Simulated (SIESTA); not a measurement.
# A self-consistent single point of Li5SbS4 (Pmmn, 20 atoms in the cell) with SIESTA

Level of theory: LDA PW92, numerical atomic orbitals DZP, PseudoDojo LDA standard norm-conserving potentials (rewritten from UPF to PSML) in SIESTA 5.4.2.

This input was run:

```
# files in the folder: Li.psml Sb.psml S.psml (PseudoDojo LDA standard)
SystemName  Li5SbS4
SystemLabel siesta

NumberOfAtoms                20
NumberOfSpecies              3
%block ChemicalSpeciesLabel
  1 3 Li
  2 51 Sb
  3 16 S
%endblock ChemicalSpeciesLabel
LatticeConstant              1.0 Bohr
%block LatticeVectors
    14.612893074    0.000000000    0.000000000
     0.000000000   17.556765122    0.000000000
     0.000000000    0.000000000   10.649967315
%endblock LatticeVectors
AtomicCoordinatesFormat      Ang
%block AtomicCoordinatesAndAtomicSpecies
     5.941813876    7.413744907    1.364689598  1
     1.790996124    1.876895093    1.364689598  1
     2.075408876    6.522215093    4.271030402  1
     5.657401124    2.768424907    4.271030402  1
     5.657401124    6.522215093    4.271030402  1
     2.075408876    2.768424907    4.271030402  1
     1.790996124    7.413744907    1.364689598  1
     5.941813876    1.876895093    1.364689598  1
     3.866405000    0.000000000    4.393550955  1
     0.000000000    4.645320000    1.242169045  1
     0.000000000    0.000000000    4.637183130  2
     3.866405000    4.645320000    0.998536870  2
     0.000000000    6.655721590    5.497701217  3
     0.000000000    2.634918410    5.497701217  3
     3.866405000    7.280238410    0.138018783  3
     3.866405000    2.010401590    0.138018783  3
     5.876548960    0.000000000    2.989073174  3
     1.856261040    0.000000000    2.989073174  3
     2.010143960    4.645320000    2.646646826  3
     5.722666041    4.645320000    2.646646826  3
%endblock AtomicCoordinatesAndAtomicSpecies

XC.functional                LDA
XC.authors                   PW92
PAO.BasisSize                DZP
PAO.EnergyShift              0.01 Ry
PAO.Polarization.NonPerturbative true
MeshCutoff                   350 Ry
%block kgrid.MonkhorstPack
    3   0   0  0.0
    0   3   0  0.0
    0   0   4  0.0
%endblock kgrid.MonkhorstPack
OccupationFunction           FD
ElectronicTemperature        10 K

MaxSCFIterations             150
SCF.Mixer.Method             Pulay
SCF.Mixer.Weight             0.25
SCF.Mixer.History            6
SCF.DM.Tolerance             1.0E-04
Diag.ParallelOverK           true
WriteForces                  true
```

The program printed (abridged):

```
reinit: Reading from file input.fdf

reinit: System Name: Li5SbS4
reinit: System Label: siesta

coor:   Atomic-coordinates input format  =     Cartesian coordinates
coor:                                          (in Angstroms)

siesta: Atomic coordinates (Bohr) and species
siesta:     11.22840  14.00995   2.57889  1        1
siesta:      3.38449   3.54682   2.57889  1        2
siesta:      3.92195  12.32520   8.07108  1        3
siesta:     10.69094   5.23156   8.07108  1        4
siesta:     10.69094  12.32520   8.07108  1        5
siesta:      3.92195   5.23156   8.07108  1        6
siesta:      3.38449  14.00995   2.57889  1        7
siesta:     11.22840   3.54682   2.57889  1        8
siesta:      7.30645   0.00000   8.30261  1        9
siesta:      0.00000   8.77838   2.34736  1       10
siesta:      0.00000   0.00000   8.76301  2       11
siesta:      7.30645   8.77838   1.88696  2       12
siesta:      0.00000  12.57749  10.38915  3       13
siesta:      0.00000   4.97927  10.38915  3       14
siesta:      7.30645  13.75766   0.26082  3       15
siesta:      7.30645   3.79911   0.26082  3       16
siesta:     11.10507   0.00000   5.64853  3       17
siesta:      3.50782   0.00000   5.64853  3       18
siesta:      3.79862   8.77838   5.00144  3       19
siesta:     10.81427   8.77838   5.00144  3       20

siesta: System type = bulk

initatomlists: Number of atoms, orbitals, and projectors:     20   200   260

siesta: ******************** Simulation parameters ****************************
redata: Spin configuration                          = none
redata: Time-Reversal Symmetry                      = T
redata: Number of Atomic Species                    =        3
redata: Mesh Cutoff                                 =   350.0000 Ry
redata: Net charge of the system                    =     0.0000 |e|
redata: Min. number of SCF Iter                     =        0
   [... lines left out ...]
diag: Parallel distribution                         =     1 x     1
diag: Used triangular part                          = Lower
diag: Absolute tolerance                            =  0.100E-15
diag: Orthogonalization factor                      =  0.100E-05
diag: Memory factor                                 =  1.0000

superc: Internal auxiliary supercell:     3 x     3 x     5  =      45
superc: Number of atoms, orbitals, and projectors:    900   9000  11700

                        Single-point calculation

superc: Internal auxiliary supercell:     3 x     3 x     5  =      45
superc: Number of atoms, orbitals, and projectors:    900   9000  11700

outcell: Unit cell vectors (Ang):
        7.732810    0.000000    0.000000
        0.000000    9.290640    0.000000
        0.000000    0.000000    5.635720

outcell: Cell vector modules (Ang)   :    7.732810    9.290640    5.635720
outcell: Cell angles (23,13,12) (deg):     90.0000     90.0000     90.0000
outcell: Cell volume (Ang**3)        :    404.8856
new_DM -- step:     1
Initializing Density Matrix...

Attempting to read DM from file... Failed...
DM filled with atomic data:

InitMesh: MESH = 90 x 108 x 64 = 622080
InitMesh: Mesh cutoff (required, used) =   350.000   356.421 Ry

stepf: Fermi-Dirac step function
        iscf     Eharris(eV)        E_KS(eV)     FreeEng(eV)     dDmax    Ef(eV) dHmax(eV)
   scf:    1    -9265.445418    -9285.776461    -9285.776461  0.873859 -5.160434 11.160804
   scf:    2    -9297.113751    -9292.891124    -9292.891124  0.191446 -5.487762  4.063302
   scf:    3    -9293.871176    -9293.575715    -9293.575715  0.076446 -5.621484  0.860634
   scf:    4    -9293.685130    -9293.642717    -9293.642717  0.014951 -5.652992  0.358161
   scf:    5    -9293.650383    -9293.647870    -9293.647870  0.007571 -5.684268  0.054014
   scf:    6    -9293.647894    -9293.648511    -9293.648511  0.002753 -5.695296  0.077915
   scf:    7    -9293.649201    -9293.648953    -9293.648953  0.001844 -5.703464  0.012357
   scf:    8    -9293.648999    -9293.648981    -9293.648981  0.000549 -5.707888  0.002944
   scf:    9    -9293.648982    -9293.648982    -9293.648982  0.000113 -5.708413  0.000406
   scf:   10    -9293.648982    -9293.648982    -9293.648982  0.000025 -5.708549  0.000329
SCF Convergence by DM+H criterion
max |DM_out - DM_in|         :     0.0000252032
max |H_out - H_in|      (eV) :     0.0003292874
SCF cycle converged after 10 iterations

Using DM_out to compute the final energy and forces

siesta: E_KS(eV) =            -9293.6490

siesta: E_KS - E_eggbox =     -9293.6490

siesta: Atomic forces (eV/Ang):
     1    0.067729   -0.032258    0.000772
     2   -0.067729    0.032258    0.000772
     3    0.067729    0.032258   -0.000772
   [... 17 lines left out ...]
   Tot    0.000000    0.000000   -0.000000
   Max    0.415179
   Res    0.127223    sqrt( Sum f_i^2 / 3N )
   Max    0.415179    constrained

Stress tensor Voigt[x,y,z,yz,xz,xy] (kbar):       20.49       22.26       19.06       -0.00        0.00        0.00
(Free)E + p*V (eV/cell)    -9298.8559
Target enthalpy (eV/cell)    -9293.6490

siesta: Program's energy decomposition (eV):
siesta: Ebs     =     -2485.874040
siesta: Eions   =     12464.519880
siesta: Ena     =      2241.272137
siesta: Ekin    =      5125.869079
siesta: Enl     =     -1913.211506
siesta: Eso     =         0.000000
siesta: Edftu   =         0.000000
siesta: DEna    =        52.566350
siesta: DUscf   =         3.313438
siesta: DUext   =         0.000000
siesta: Ex      =     -2109.821398
siesta: Ec      =      -229.117201
siesta: Exc     =     -2338.938600
siesta: Eharris =     -9293.648982
siesta: Etot    =     -9293.648982
siesta: FreeEng =     -9293.648982

siesta: Atomic forces (eV/Ang):
siesta:      1    0.067729   -0.032258    0.000772
siesta:      2   -0.067729    0.032258    0.000772
siesta:      3    0.067729    0.032258   -0.000772
siesta:      4   -0.067729   -0.032258   -0.000772
siesta:      5   -0.067729    0.032258   -0.000772
siesta:      6    0.067729   -0.032258   -0.000772
siesta:      7   -0.067729   -0.032258    0.000772
siesta:      8    0.067729    0.032258    0.000772
siesta:      9    0.000000    0.000000   -0.005286
siesta:     10    0.000000   -0.000000    0.005286
siesta:     11   -0.000000   -0.000000    0.415179
siesta:     12   -0.000000   -0.000000   -0.415179
siesta:     13    0.000000   -0.081837   -0.029100
siesta:     14   -0.000000    0.081837   -0.029100
siesta:     15   -0.000000    0.081837    0.029100
siesta:     16   -0.000000   -0.081837    0.029100
siesta:     17   -0.339070    0.000000   -0.151048
siesta:     18    0.339070    0.000000   -0.151048
siesta:     19   -0.339070   -0.000000    0.151048
siesta:     20    0.339070    0.000000    0.151048
siesta: ----------------------------------------
siesta:    Tot    0.000000    0.000000   -0.000000

siesta: Stress tensor (static) (eV/Ang**3):
siesta:     0.012792    0.000000    0.000000
siesta:     0.000000    0.013893   -0.000000
siesta:     0.000000   -0.000000    0.011896

siesta: Cell volume =        404.885645 Ang**3

siesta: Pressure (static):
siesta:                Solid            Molecule  Units
siesta:          -0.00014007         -0.00014930  Ry/Bohr**3
siesta:          -0.01286028         -0.01370789  eV/Ang**3
siesta:         -20.60444038        -21.96246513  kBar
```

The run converged in 10 iterations.

The starting cell comes from a database of computed structures (which also holds hypothetical and non-ambient phases and stackings), without a prior relaxation at this level. Values carry the incompleteness of an atom-centred basis.

Cost on one core of a shared machine: roughly 2 min.
